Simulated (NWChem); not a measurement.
# CH₄Cl₂OSi; SMILES CO[SiH](Cl)Cl

```xyz
9

Si    -0.0859    -0.1157     0.4614
Cl     1.7949     0.5099    -0.1385
Cl    -0.4187    -2.0388    -0.1733
O     -1.2486     0.8099    -0.2182
C     -1.3325     2.2351    -0.1527
H     -0.1042    -0.0897     1.9360
H     -2.2384     2.5310    -0.6861
H     -1.4014     2.5810     0.8858
H     -0.4639     2.6990    -0.6326
```
Atoms are numbered in this order, from 1.

All runs: NWChem. Pople sets run with spherical d functions. Medium grid unless said otherwise, to which SCAN and Minnesota functionals are sensitive. All runs use the structure optimised with B3LYP/6-31G* (spherical d). Hybrids' shares of exact exchange are those that their runs print; pure functionals count as 0. The functionals differ in more than this share.

```csv
row,share of exact exchange,highest occupied level (eV)
PBE/6-31G*,0.00,-7.28
PW91/6-31G*,0.00,-7.33
TPSSh/6-31G*,0.10,-8.10
B3LYP/6-31G*,0.20,-8.62
B97-2/6-31G*,0.21,-8.67
MN15/6-31G*,0.44,-9.76
BHandHLYP/6-31G*,0.50,-10.42
M05-2X/6-31G*,0.56,withheld
```

**Question.** Fit a straight line of the last column on the one before it, predict the withheld value, and compare with the run.

**Answer.** 
1. Means of the 7 shown rows: x = 0.207, y = -8.597. Slope Σ(x − x̄)(y − ȳ)/Σ(x − x̄)² = -1.393/0.2373 = -5.870; intercept -7.381.
2. The shown rows scatter about the line by 0.113 (root mean square); the largest residual is +0.20, at MN15/6-31G*.
3. At x = 0.56 (M05-2X/6-31G*; beyond the shown range) the line gives -10.67.
4. The run gives -10.54, +0.13 from the line, 1.1 times the scatter.
